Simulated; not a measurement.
**Bands, cutoff and cost in G0W0 for AlGa2Sb3 (zincblende [001] superlattice)**

How do accuracy and time trade against each other in G0W0 on AlGa2Sb3 (zincblende [001] superlattice)?

Main program and level: unnamed code; G0W0 on LDA, plane waves, PAW; PAW set soft_1.

**1. The structure**

The cell holds 12 atoms: 4 Ga, 6 Sb and 2 Al. Its edges and angles: a = 4.297 Å, b = 4.297 Å, c = 18.146 Å, α = 90.0°, β = 90.0°, γ = 90.0°. It derives from GaSb. Regions: GaSb, 8 atoms (4 Ga and 4 Sb); AlSb, 4 atoms (2 Al and 2 Sb). The structure's axis is c.

The structure was relaxed with LDA. The runs that relaxed it are not among those shown. Spin-orbit coupling is left out unless a step names it.

**2. 353 empty bands, screening to 60 eV**

G0W0 replaces the xc potential by the self-energy, built once from these orbitals. Only a window of levels is corrected, while the sums run over the empty bands that the input names. This step takes PAW set soft_1 files.

Contents of input.yaml:

```yaml
crystal:
  lattice:
    - [4.2971806422, 0.0, 0.0]
    - [0.0, 4.2970712083, 0.0]
    - [0.0, 0.0, 18.1461324018]
  atoms:
    - { symbol: Ga, position: [0.0, 0.0, 0.0433130765] }
    - { symbol: Sb, position: [0.5, 0.0, 0.1260164637] }
    - { symbol: Ga, position: [0.5, 0.5, 0.2087083278] }
    - { symbol: Sb, position: [0.0, 0.5, 0.2914404079] }
    - { symbol: Ga, position: [0.0, 0.0, 0.3741773149] }
    - { symbol: Sb, position: [0.5, 0.0, 0.4568692371] }
    - { symbol: Ga, position: [0.5, 0.5, 0.5395828372] }
    - { symbol: Sb, position: [0.0, 0.5, 0.6226365517] }
    - { symbol: Al, position: [0.0, 0.0, 0.7069328605] }
    - { symbol: Sb, position: [0.5, 0.0, 0.791459799] }
    - { symbol: Al, position: [0.5, 0.5, 0.8759827111] }
    - { symbol: Sb, position: [0.0, 0.5, 0.96026575] }
kpoints:
  mp_grid: { grid: [4, 4, 2] }
hamiltonian:
  xc: lda
  pseudopotentials: { kind: paw, paw: { folder: soft_1 }, xc_functional: pbe }
scf:
  occupations: { method: fixed }
gw:
  n_empty_bands: 353
  ecut_chi: 60
  qp_bands: [v4, c4]
  qp_kpoints: band_edges
  screening: { model: contour_deformation }
```

On the command line:

```console
$ dft run input.yaml --threads 3 --pin off --max-ram 92160MiB --backend cuda --events-out ev --progress --plain --runs-dir out --devices 1 --max-vram 13GiB
```

Numbers of over 12 decimals in the logs are rounded to 6 here.

What it wrote:

```text
GPUs: using 1 of 1 available (devices: 1).
Engine: dft, x86_64-unknown-linux-gnu
Pseudopotentials: kind: paw
Pseudopotential: Ga, paw, valence charge 13, recommended cutoff 420 eV (normal), soft_1/Ga.paw
Pseudopotential: Sb, paw, valence charge 15, recommended cutoff 420 eV (normal), soft_1/Sb.paw
Pseudopotential: Al, paw, valence charge 3, recommended cutoff 420 eV (normal), soft_1/Al.paw
Functional definition: SPW92
  exchange = slater_x
  correlation = pw_c
device memory: the entry about to start is reckoned to put 4.8 GiB on a device that reports 39.9 GiB free (of which the cap on the GPU budget leaves the run 13.0 GiB)
GPU FFT provider: cuFFT
GPU libraries: cuBLAS 13.8.2, cuFFT 12.4.0, cuSOLVER 12.3.4
Crystal: 12 atoms, lattice volume = 335.074 Å³
Basis set: ecut = 420 eV, 6517 PW (Γ)
Bands: 89, of which v1, the nominal top of the filled ones, is band 74 counted from 1 (73 counted from 0)
Symmetry: 4 space group operations
Space group: Pmm2 (ITA 25), of the structure as read, at distance tolerance 6.9e-5 Å
k-points: 18 of 32
Non-local potential: Ga, projectors of the file, l = 0: 2, l = 1: 2, l = 2: 3, l = 3: 1
Non-local potential: Sb, projectors of the file, l = 0: 2, l = 1: 2, l = 2: 2, l = 3: 1
Non-local potential: Al, projectors of the file, l = 0: 2, l = 1: 2, l = 2: 1
PAW form: soft (Blöchl's): semilocal exchange-correlation on the pseudo side does not see the compensation charge
PAW frozen core: Ga, regenerated for the run's functional, and the local potential with it (the file was generated under x = pbe(κ = 0.804, μ = 0.219515), c = pbe(β = 0.066725))
PAW frozen core: Sb, regenerated for the run's functional, and the local potential with it (the file was generated under x = pbe(κ = 0.804, μ = 0.219515), c = pbe(β = 0.066725))
PAW frozen core: Al, regenerated for the run's functional, and the local potential with it (the file was generated under x = pbe(κ = 0.804, μ = 0.219515), c = pbe(β = 0.066725))
PAW one-centre angular grid: Ga, 590 points (default); XC on 64 Gauss nodes
PAW one-centre angular grid: Sb, 590 points (default); XC on 64 Gauss nodes
PAW one-centre angular grid: Al, 110 points (default); XC on 64 Gauss nodes
Initial density: superposition of atomic densities (chi_scale 0.1, normalization cell, long waves kept (reshape's long-wave potential 0.05 eV rms))
Initial wavefunctions: pseudopotential atomic-orbital guess
GPU buffer pool allocated for 112500 grid points (all kernels)
GPU transforms: local potential and band sums: pruned to the plane-wave sphere, on 30×30×125
Functional: x = slater, c = lda
SCF iter   1: F=—  HF=-53871.089536 eV  |F-HF|=—  |Δ(HF+E_count)|=         —  Δρ=3.20e-2  dr2=2.91e0  ethr=3.10e-3  ⟨swp⟩=4.8  Hψ=5004  notcnv=0  defer=209
preconditioner: auto → Resta (q_TF=auto, 2.381 Å⁻¹)  ε∞=3.2  [insulator: Δε(μ)=0.451 eV  Ē_g=12.843 eV  n_scr=84 (ndim 8)  ℏωp=19.0 eV  f_vac=0.000  ε∞_Penn≈3.2]
SCF iter   2: F=—  HF=-53870.515052 eV  |F-HF|=—  |Δ(HF+E_count)|=   5.74e-1  Δρ=1.80e-2  dr2=9.89e-1  ethr=1.97e-3  ⟨swp⟩=2.0  Hψ=1892  notcnv=0  defer=226
SCF iter   3: F=—  HF=-53870.257371 eV  |F-HF|=—  |Δ(HF+E_count)|=   2.58e-1  Δρ=2.42e-3  dr2=1.77e-1  ethr=6.69e-4  ⟨swp⟩=2.3  Hψ=1927  notcnv=0  defer=229
SCF iter   4: F=—  HF=-53870.238676 eV  |F-HF|=—  |Δ(HF+E_count)|=   1.87e-2  Δρ=1.41e-3  dr2=4.05e-2  ethr=1.19e-4  ⟨swp⟩=2.6  Hψ=2429  notcnv=0  defer=232
SCF iter   5: F=—  HF=-53870.236787 eV  |F-HF|=—  |Δ(HF+E_count)|=   1.89e-3  Δρ=8.08e-4  dr2=2.65e-3  ethr=2.73e-5  ⟨swp⟩=2.1  Hψ=1737  notcnv=0  defer=233
SCF iter   6: F=—  HF=-53870.237208 eV  |F-HF|=—  |Δ(HF+E_count)|=   4.21e-4  Δρ=3.06e-4  dr2=5.56e-4  ethr=1.79e-6  ⟨swp⟩=2.0  Hψ=2282  notcnv=0  defer=233
SCF iter   7: F=—  HF=-53870.236989 eV  |F-HF|=—  |Δ(HF+E_count)|=   2.19e-4  Δρ=6.65e-5  dr2=1.29e-5  ethr=3.76e-7  ⟨swp⟩=2.0  Hψ=2244  notcnv=0  defer=192
SCF iter   8: F=—  HF=-53870.237000 eV  |F-HF|=—  |Δ(HF+E_count)|=   1.04e-5  Δρ=2.55e-5  dr2=1.68e-6  ethr=8.69e-9  ⟨swp⟩=2.0  Hψ=2315  notcnv=0  defer=151
SCF iter   9: F=—  HF=-53870.237000 eV  |F-HF|=—  |Δ(HF+E_count)|=   4.66e-7  Δρ=7.90e-6  dr2=1.92e-7  ethr=1.14e-9  ⟨swp⟩=2.0  Hψ=2245  notcnv=0  defer=151
SCF iter  10: F=—  HF=-53870.237000 eV  |F-HF|=—  |Δ(HF+E_count)|=   2.09e-8  Δρ=4.77e-6  dr2=5.08e-8  ethr=6.76e-11  ⟨swp⟩=12.1  Hψ=7278  notcnv=0
SCF iter  11: F=-53870.237000 eV  HF=-53870.237000 eV  |F-HF|=1.53e-10  |Δ(HF+E_count)|=   5.28e-8  Δρ=7.71e-7  dr2=3.04e-9  ethr=3.43e-11  ⟨swp⟩=3.0  Hψ=3366  notcnv=0
SCF 1 converged in 11 iterations: F = -53870.237000 eV  dr2 = 3.04e-9
  greatest PAW one-centre occupation: 0.996 electrons in one spin orbital (limit 2), on the Sb atom at site 3 (counted from 0), in its partial waves of l = 2
device memory: the entry about to start is reckoned to put 5.8 GiB (of the 6.0 GiB reckoned in all, the device holds 0.2 GiB already) on a device that reports 37.1 GiB free (of which the cap on the GPU budget leaves the run 12.8 GiB)
NSCF: frozen V_eff on 18 k-points
[...]
valence top: of the k-points left out ik 9 came nearest to being solved in a further pass, in band 74 (counted from 1, as in the quasiparticle table): it holds the edge there only if its correction is more favourable than any solved in that band by at least 1.175 eV; those differ by 0.250 eV
    conduction bottom: of the k-points left out ik 15 came nearest to being solved in a further pass, in band 75 (counted from 1, as in the quasiparticle table): it holds the edge there only if its correction is more favourable than any solved in that band by at least 0.714 eV; those differ by 0.697 eV
  `?` marks the rows in doubt; gw_qp.tsv's column doubts and the gw_qp event give each row's grounds
    ik  band        ε_KS         Σx   Σc(E_QP)       V_xc       Z   E_QP_lin       E_QP  E_QP is
     0    71      6.4190   -14.7510     1.3310   -13.4353  0.7445     6.4344     6.4344  root
     0    72      7.3914   -15.3358     0.9957   -14.4383  0.7588     7.4892     7.4895  root
     0    73      7.3917   -15.3359     0.9957   -14.4384  0.7588     7.4895     7.4898  root
     0    74      7.3980   -14.7756     0.5586   -14.3592  0.7624     7.5396     7.5402  root
     0    75      7.8530   -11.4321    -3.1492   -15.5641  0.7661     8.8007     8.8358  root
     0    76      8.2628    -7.5728    -3.5073   -11.4638  0.7638     8.6577     8.6465  root
     0    77      8.3170    -7.1463    -3.5613   -11.0949  0.7622     8.7162     8.7044  root
     0    78      8.4922    -6.5387    -3.6326   -10.4745  0.7667     8.8009     8.7954  root
     1    71      6.9511   -14.8198     1.1353   -13.7397  0.7529     7.0062     7.0064  root
     1    72      6.9513   -14.8201     1.1353   -13.7400  0.7529     7.0064     7.0066  root
     1    73      7.1307   -15.1339     1.0339   -14.1806  0.7554     7.2111     7.2114  root
     1    74      7.1311   -15.1339     1.0339   -14.1805  0.7554     7.2115     7.2118  root
     1    75      8.1582    -7.0736    -3.5029   -10.9227  0.7641     8.5122     8.5044  root
     1    76      8.3103    -7.4030    -3.4798   -11.2566  0.7639     8.6941     8.6841  root
     1    77      8.6108    -7.4790    -3.5547   -11.4343  0.7591     9.0250     9.0114  root
     1    78      8.6725    -7.8566    -3.5271   -11.8285  0.7621     9.1444     9.1174  root
     2    71      6.4981   -14.9490     1.3411   -13.6342  0.7468     6.5243     6.5244  root
     2    72      6.5768   -14.5124     0.9014   -13.7017  0.7540     6.6672     6.6675  root
     2    73      6.6014   -14.5460     0.9053   -13.7276  0.7540     6.6880     6.6883  root
     2    74      7.1096   -15.3032     1.1307   -14.2524  0.7552     7.1893     7.1896  root
     2    75      8.4160    -9.5576    -3.3065   -13.4904  0.7630     9.0695     9.0423  root ?
     2    76      8.6209    -9.6927    -3.3894   -13.7235  0.7615     9.2906     9.2624  root ?
     2    77      8.7813    -7.0556    -3.6875   -11.1241  0.7614     9.1734     9.1623  root
     2    78      9.0598    -8.2047    -3.6969   -12.4064  0.7562     9.5823     9.5648  root
     3    71      6.4811   -14.3451     0.9716   -13.4397  0.7519     6.5471     6.5474  root
     3    72      6.5786   -14.4949     0.9237   -13.6476  0.7535     6.6549     6.6552  root
[...]
3    75      8.5325    -9.7641    -3.3648   -13.7956  0.7613     9.2273     9.1992  root ?
     3    76      8.7238    -9.0399    -3.5014   -13.1349  0.7605     9.3429     9.3174  root ?
[...]
4    75      8.4440    -9.7847    -3.3408   -13.7528  0.7611     9.0992     9.0713  root ?
     4    76      8.4899    -9.7832    -3.3554   -13.7638  0.7607     9.1429     9.1151  root ?
     4    77      8.7712    -9.1657    -3.5228   -13.2755  0.7573     9.3838     9.3582  root ?
     4    78      8.7844    -9.1976    -3.5294   -13.3159  0.7569     9.3988     9.3733  root ?
[...]
5    75      8.0045    -9.4635    -3.3036   -13.3945  0.7659     8.6586     8.6319  root ?
     5    76      8.0264    -9.4439    -3.3083   -13.3755  0.7658     8.6762     8.6497  root ?
     5    77      9.1952    -9.0203    -3.7922   -13.4275  0.7518     9.8396     9.8102  root ?
     5    78      9.2198    -8.9968    -3.7996   -13.4118  0.7517     9.8648     9.8351  root ?
[...]
6    75      8.4162    -9.5578    -3.3066   -13.4907  0.7630     9.0696     9.0425  root ?
     6    76      8.6210    -9.6925    -3.3895   -13.7235  0.7615     9.2908     9.2625  root ?
[...]
7    75      8.5328    -9.7641    -3.3650   -13.7958  0.7613     9.2276     9.1995  root ?
     7    76      8.7241    -9.0431    -3.5012   -13.1384  0.7605     9.3436     9.3181  root ?
[...]
8    77      9.7785    -8.6816    -3.8072   -13.0661  0.7525    10.3806    10.3558  root ?
[...]
12    75      8.4442    -9.7847    -3.3408   -13.7529  0.7611     9.0995     9.0716  root ?
    12    76      8.4901    -9.7832    -3.3556   -13.7639  0.7607     9.1431     9.1153  root ?
    12    77      8.7714    -9.1659    -3.5229   -13.2758  0.7573     9.3840     9.3584  root ?
    12    78      8.7847    -9.1973    -3.5295   -13.3158  0.7569     9.3991     9.3736  root ?
[...]
13    75      8.0047    -9.4635    -3.3036   -13.3946  0.7659     8.6590     8.6322  root ?
    13    76      8.0266    -9.4440    -3.3084   -13.3757  0.7658     8.6763     8.6498  root ?
    13    77      9.1956    -9.0204    -3.7923   -13.4277  0.7518     9.8400     9.8107  root ?
    13    78      9.2200    -8.9968    -3.7998   -13.4120  0.7517     9.8650     9.8353  root ?
[...]
17    71      4.6645   -14.2421     1.8773   -12.3264  0.7192     4.6262     4.6262  root
    17    72      4.6788   -14.1139     1.9069   -12.1251  0.7184     4.5966     4.5968  root
    17    73      4.6882   -14.1867     1.8795   -12.2516  0.7189     4.6325     4.6326  root
    17    74      4.6933   -14.0477     1.9074   -12.0325  0.7197     4.5850     4.5856  root
    17    75      8.7962    -6.1020    -3.6176   -10.0056  0.7637     9.0868     9.0822  root
    17    76      8.8027    -7.7125    -3.4964   -11.6154  0.7618     9.2237     9.2092  root
    17    77      8.8027    -7.7125    -3.4964   -11.6154  0.7618     9.2237     9.2092  root
    17    78      8.8726    -6.1255    -3.6501   -10.0546  0.7629     9.1558     9.1514  root
[key lines of the parts left out:]
SCF converged after 11 iterations
Free energy (F): -53870.237000 eV
Fermi energy:    7.397999 eV
```

The job ended after 1.8 min (1 × NVIDIA H100 80GB HBM3 (shared by 6 runs) with 3 threads of AMD EPYC 7R13 (Zen 3), shared host; peak memory 2.4 GiB).

In the SCF lines HF is the Harris–Foulkes energy and dr2 the Hartree energy of the density residual, in eV; the loop may stop once dr2 is under the threshold and the program's other checks hold. Hψ counts applications of the Hamiltonian.

This step gave:

* bands summed: 427
* RPA ε∞ on this mesh (eigenvalues): 50.52, 56.79, 56.83
* plane waves in the screening matrix: 347
* q-points in the mesh: 32
* G0W0 gap on the mesh: 0.9642 eV
* k of the valence top: 0, 0, 0
* k of the conduction bottom: 0, 0, -0.5
* starting gap on the mesh: 0.4550 eV
* Z at the valence top: 0.7624
* Z at the conduction bottom: 0.7641
* least direct G0W0 gap on the computed points: 1.106 eV

The gap on the mesh goes from 0.45 eV to 0.96 eV, a correction of +0.51 eV, though a band edge has moved to another state.

**3. 1397 empty bands, screening to 150 eV**

Another rung: the empty bands reach about as high as the screening cutoff, so the two stay in balance.

input.yaml: that of step 2 with these lines changed.

```diff
@@ -26,4 +26,4 @@
 gw:
-  n_empty_bands: 353
-  ecut_chi: 60
+  n_empty_bands: 1397
+  ecut_chi: 150.0
   qp_bands: [v4, c4]
```

What it wrote:

```text
GPUs: using 1 of 1 available (devices: 1).
[...]
GPU FFT provider: cuFFT
GPU libraries: cuBLAS 13.8.2, cuFFT 12.4.0, cuSOLVER 12.3.4
Crystal: 12 atoms, lattice volume = 335.074 Å³
Basis set: ecut = 420 eV, 6517 PW (Γ)
Bands: 89, of which v1, the nominal top of the filled ones, is band 74 counted from 1 (73 counted from 0)
Symmetry: 4 space group operations
[...]
k-points: 18 of 32
[...]
GPU buffer pool allocated for 112500 grid points (all kernels)
[...]
SCF iter   1: F=—  HF=-53871.089536 eV  |F-HF|=—  |Δ(HF+E_count)|=         —  Δρ=3.20e-2  dr2=2.91e0  ethr=3.10e-3  ⟨swp⟩=4.8  Hψ=5004  notcnv=0  defer=209
[...]
SCF iter  11: F=-53870.237000 eV  HF=-53870.237000 eV  |F-HF|=1.53e-10  |Δ(HF+E_count)|=   5.28e-8  Δρ=7.71e-7  dr2=3.04e-9  ethr=3.43e-11  ⟨swp⟩=3.0  Hψ=3366  notcnv=0
SCF 1 converged in 11 iterations: F = -53870.237000 eV  dr2 = 3.04e-9
[...]
NSCF: frozen V_eff on 18 k-points
[...]
G₀W₀ screening: q 1/18
[... further progress lines ...]
SCF converged after 11 iterations
Free energy (F): -53870.237000 eV
[...]
Internal energy: -53870.237000 eV  (E = F + TS)
E sigma→0 (E₀):  -53870.237000 eV
Fermi energy:    7.397999 eV
[...]
--- Band table (eV; the first three rows and the last of 18) ---
  k-point 0: bands = [... 70 lower, 6.4190, 7.3914, 7.3917, 7.3980, 7.8530, 8.2628, 8.3170, 8.4922, ... 11 higher]
  k-point 1: bands = [... 70 lower, 6.9511, 6.9513, 7.1307, 7.1311, 8.1582, 8.3103, 8.6108, 8.6725, ... 11 higher]
  k-point 2: bands = [... 70 lower, 6.4981, 6.5768, 6.6014, 7.1096, 8.4160, 8.6209, 8.7813, 9.0598, ... 11 higher]
  k-point 17: bands = [... 70 lower, 4.6645, 4.6788, 4.6882, 4.6933, 8.7962, 8.8027, 8.8028, 8.8726, ... 11 higher]
[...]
0    71      6.4190   -14.7510     1.0021   -13.4353  0.7429     6.0995     6.1055  root
     0    72      7.3914   -15.3358     0.6096   -14.4383  0.7567     7.0991     7.1035  root
     0    73      7.3917   -15.3359     0.6096   -14.4384  0.7567     7.0994     7.1037  root
     0    74      7.3980   -14.7756     0.1687   -14.3592  0.7603     7.1476     7.1503  root
     0    75      7.8530   -11.4321    -3.6925   -15.5641  0.7644     8.3159     8.2924  root
     0    76      8.2628    -7.5728    -3.7414   -11.4638  0.7630     8.4133     8.4124  root
     0    77      8.3170    -7.1463    -3.7866   -11.0949  0.7613     8.4802     8.4791  root
     0    78      8.4922    -6.5387    -3.8300   -10.4745  0.7662     8.5985     8.5980  root
[...]
17    75      8.7962    -6.1020    -3.8160   -10.0056  0.7630     8.8841     8.8838  root
    17    76      8.8027    -7.7125    -3.7464   -11.6154  0.7608     8.9603     8.9592  root
    17    77      8.8027    -7.7125    -3.7464   -11.6154  0.7608     8.9603     8.9592  root
    17    78      8.8726    -6.1255    -3.8397   -10.0546  0.7621     8.9622     8.9619  root
```

Run time: 6.7 min. Hardware: 1 × NVIDIA H100 80GB HBM3 (shared by 6 runs) with 3 threads; peak memory 9.9 GiB.

This step gave:

```yaml
bands_summed: 1471
rpa_eps_infinity_on_this_mesh_eigenvalues: 50.58, 56.88, 56.93
plane_waves_in_the_screening_matrix: 1417
q_points_in_the_mesh: 32
g0w0_gap_on_the_mesh: 1.137 eV
k_of_the_valence_top: 0, 0, 0
k_of_the_conduction_bottom: 0, 0, -0.5
starting_gap_on_the_mesh: 0.4550 eV
z_at_the_valence_top: 0.7603
z_at_the_conduction_bottom: 0.7633
least_direct_g0w0_gap_on_the_computed_points: 1.142 eV
```

Against the run with 4×4×2 mesh, 353 empty bands, screening to 60 eV, PAW set soft_1 files, the gap moves by +0.17 eV.

**4. The runs together**

Times are wall times on 1 × NVIDIA H100 80GB HBM3 (shared by 6 runs) with 3 threads of AMD EPYC 7R13 (Zen 3), shared host, good to a factor of about two.

```tsv
mesh	files	frequency	bands summed	cutoff (eV)	start (eV)	G0W0 (eV)	time	host memory (GiB)
4×4×2	PAW set soft_1	contour deformation	427	60	0.455	0.964	1.8 min	2.4
4×4×2	PAW set soft_1	contour deformation	1471	150	0.455	1.137	6.7 min	9.9
```

The parts of the quasiparticle energy at the two band edges (eV; QP = start + Σx + Σc − Vxc):

```tsv
run	edge	start	Σx	Σc	Vxc	Z	QP
427 bands	valence top	7.40	-14.78	0.56	-14.36	0.76	7.54
427 bands	conduction bottom	8.16	-7.07	-3.50	-10.92	0.76	8.50
1471 bands	valence top	7.40	-14.78	0.17	-14.36	0.76	7.15
1471 bands	conduction bottom	8.16	-7.07	-3.72	-10.92	0.76	8.29
```

 Where G0W0 reorders the edges (427 bands and 1471 bands), the two states listed lie further apart at the start than the starting gap.

**5. Outcome**

```
427 bands, 60 eV   : 0.964 eV
1471 bands, 150 eV : 1.137 eV
mesh and start     : 4×4×2, LDA
```

**Reading.** From 427 to 1471 bands the gap moves by +0.17 eV while the time grows 3.8-fold. Σc changes by −0.39 eV at the valence top and −0.22 eV at the conduction bottom, so both edges matter. The states at the edges change along the series or lie close to crossing, so no limit is drawn from it. The 4×4×2 mesh is coarse for this cell (its supercell is 17 Å along the shortest edge). The RPA ε∞ on it, from the LDA start, is 50.58, 56.88 and 56.93; such meshes misread the long-range screening, most where the gap is narrow. The RPA ε∞ on this mesh reaches over 25; with a narrow direct gap a coarse mesh can overstate it, and the correction is then too small. The many-body steps are scalar-relativistic: spin-orbit coupling is not in them.

[Paths, hosts, dates, memory and timing lines, banners, echoed tables and standing remarks are left out of the program output.]

[Logs are printed without paths, hosts, clocks, repeated set-up lines and the standing remarks that a program may print on its own settings, such as how far it seeks lower states.]

[Runs of the session that timed out or met a known fault of the program may be left out.]

[Cells called generated may have been cut or substituted from an entry of the Crystallography Open Database or the Materials Project.]

[Hosts, paths, dates, database ids (printed as entryN), source tags and the programs' standing remarks are cut or masked in the printed files.]
